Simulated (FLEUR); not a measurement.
## GdBRh3: parallel and opposed starts

It takes space group Pm-3m (No. 221, cubic). The conventional cell has a = 4.183 Å, b = 4.183 Å, c = 4.183 Å, α = 90.00°, β = 90.00°, γ = 90.00°. Gd has 12 Rh at 2.96 Å and 8 B at 3.62 Å nearest. Nearest to B lie 6 Rh at 2.09 Å and 8 Gd at 3.62 Å. Nearest to Rh lie 2 B at 2.09 Å and 8 Rh at 2.96 Å and 4 Gd at 2.96 Å. Farther neighbours are not listed.

```xyz
5
Lattice="4.1830 0.0000 0.0000 0.0000 4.1830 0.0000 0.0000 0.0000 4.1830" Properties=species:S:1:pos:R:3 pbc="T T T"
Gd    0.0000    0.0000    0.0000
B     2.0915    2.0915    2.0915
Rh    0.0000    2.0915    2.0915
Rh    2.0915    0.0000    2.0915
Rh    2.0915    2.0915    0.0000
```

```
method                                                                   : PBE with U = 6 eV on Gd f; all-electron FLAPW, Dirac cores, scalar-relativistic bands
program                                                                  : FLEUR MaX-R8.1
settings of one run                                                      : kmax 4.32 1/bohr, gmax 13 1/bohr, muffin tin radii Gd: 2.8, B: 1.39, Rh: 2.46 bohr, lmax Gd: [10, 8], B: [6, 4], Rh: [10, 8], hist occupations, smearing width 0.05 eV, mixer Anderson, mixing 0.05, max iterations 120, stop 0.0001 me/bohr³, collinear spin, 8×8×8 k-mesh, double counting FLL, mesh matched on, seeded occupations whole cubic f orbitals, Hund's first rule, starting moments 7 0 0 0 0 μB
cost                                                                     : 5 runs, 11 min in all on 8 MPI ranks of AMD EPYC 9R45, shared host (the runs of this entry)
notes                                                                    : The run is spin-polarised, with a total moment of 6.83 μB a cell. Only 5 starts were tried; other patterns of signs, canted and longer-period orders were not.
lowest state found                                                       : ferromagnetic (initial ferro +)
largest site spin moment                                                 : 7.08 μB
next finished state                                                      : antiferromagnetic, 1.51 meV a seeded atom higher
spinless run over the lowest (under a U no clean measure of the moments) : 10021 meV a seeded atom
```

The lowest state found is ferromagnetic, reached from the start ferro +, with moments up to 7.08 μB. The two lowest states lie so close that the mesh, the functional or spin–orbit coupling could swap them.

[Logs and program files are shortened in this print: banners, set-up blocks, solver, clock and traceback lines can be left out without a mark of their own.]

[Logs are printed without paths, hosts, clocks, repeated set-up lines and the standing remarks that a program may print on its own settings, such as how far it seeks lower states.]

[Hosts, paths, dates, database ids (printed as entryN), source tags and the programs' standing remarks are cut or masked in the printed files.]

[Where a cell is said to come from a database of computed structures, the database is the Materials Project.]
